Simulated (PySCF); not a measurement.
C8H8, SMILES C=c1ccc(=C)cc1.

Geometry: PBE-D3(BJ)/def2-SVP.

Method: PySCF with PBE/def2-TZVP.

Symmetry labels are those of the subgroup D2h that the program uses (full group D2h).

Computed valence orbital energies around the gap with their symmetry:
```json
[
 {"orbital": "HOMO−7", "symmetry": "B1u", "energy (eV)": "-9.96"},
 {"orbital": "HOMO−6", "symmetry": "B3u", "energy (eV)": "-9.32"},
 {"orbital": "HOMO−5", "symmetry": "B2u", "energy (eV)": "-9.03"},
 {"orbital": "HOMO−4", "symmetry": "Ag", "energy (eV)": "-8.92"},
 {"orbital": "HOMO−3", "symmetry": "B3g", "energy (eV)": "-7.83"},
 {"orbital": "HOMO−2", "symmetry": "B2g", "energy (eV)": "-7.57"},
 {"orbital": "HOMO−1", "symmetry": "B1g", "energy (eV)": "-6.56"},
 {"orbital": "HOMO", "symmetry": "B3u", "energy (eV)": "-5.07"},
 {"orbital": "LUMO", "symmetry": "B2g", "energy (eV)": "-2.70"},
 {"orbital": "LUMO+1", "symmetry": "Au", "energy (eV)": "-1.14"},
 {"orbital": "LUMO+2", "symmetry": "B3u", "energy (eV)": "0.00"},
 {"orbital": "LUMO+3", "symmetry": "Ag", "energy (eV)": "0.85"}
]
```
